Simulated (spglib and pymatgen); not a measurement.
This cell was written in a non-standard basis with a shifted origin.

```
CELL_PARAMETERS angstrom
    -10.25883     0.00000     5.61441
    -10.25883     0.00000     0.00000
      5.12942    -6.69695     5.61441
ATOMIC_POSITIONS crystal
  Fe 0.99696 0.29115 0.52874
  Fe 0.49696 0.03899 0.52874
  Fe 0.99696 0.53899 0.52874
  Fe 0.49696 0.79115 0.52874
  Rb 0.05136 0.70847 0.22434
  Rb 0.94256 0.12167 0.83314
  Te 0.49068 0.05820 0.28502
  Te 0.50324 0.28936 0.77246
  Te 0.01442 0.26388 0.26128
  Te 0.50324 0.77194 0.77246
  Te 0.97950 0.56626 0.79620
  Te 0.49068 0.54078 0.28502
```

Reduce this cell to its standard setting and name the space group.

Orthorhombic, point group mmm, Pearson symbol oS24; the primitive cell holds 12 atoms. Sites, in one of the equivalent choices of origin:

Space group Cmcm (No. 63); a = 10.2588 Å, b = 13.3939 Å, c = 5.6144 Å, α = β = γ = 90.00°

| atom | site | symmetry | x | y | z |
|---|---|---|---|---|---|
| Rb | 4c | m2m | 0.0000 | 0.3478 | 0.2500 |
| Fe | 8e | 2.. | 0.1239 | 0.0000 | 0.0000 |
| Te | 4c | m2m | 0.0000 | 0.1337 | 0.7500 |
| Te | 8g | ..m | 0.2587 | 0.1219 | 0.2500 |

Structure: Materials Project mp-15121, relaxed with DFT. Analysis: spglib and pymatgen, 0.01 Å.
